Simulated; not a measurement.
Molecule: bromo(trihydroxy)silane, sum formula H₃SiO₃Br, net charge 0, singlet state. 
Coordinates optimised at B3LYP-D3(BJ)/def2-TZVP:
```
Si
O 1 1.6237
H 2 0.9607 1 118.73
O 1 1.6237 2 109.65 3 66.22
H 4 0.9607 1 118.73 2 -173.34
O 1 1.6237 2 109.65 3 -173.34
H 6 0.9607 1 118.73 2 66.22
Br 1 2.2457 2 109.29 3 -53.56
```
Charge 0, spin multiplicity 1.

Property: atomisation energy (electronic, to ground-state atoms), in kJ/mol. Correlated levels leave the core frozen unless marked. Open shells are spin-unrestricted. Spin-orbit coupling is left out. The frozen core is the preceding noble-gas configuration, with the filled d and f shells of earlier blocks. Non-relativistic. The coupled-cluster limit lacks core correlation, which all-electron functionals hold. CBS marks a two-point X^-3 extrapolation of the correlation energy; Hartree-Fock from the larger set. The bracket is a focal-point correction in the basis named.

```tsv
level	program	atomisation energy (kJ/mol)
HF/6-31G*	unnamed code	2062.4
PBE-D3(BJ)/def2-TZVPD	unnamed code + dftd3	3191.8
BLYP-D4/def2-TZVPD	unnamed code + dftd4	3131.2
r2SCANh/def2-TZVPD	unnamed code	3125.6
```

Task: Predict the RI-MP2/CBS(def2-TZVPPD,def2-QZVPPD)+[CCSD(T)-MP2]/def2-TZVPPD result.

Result: 3179.5 kJ/mol
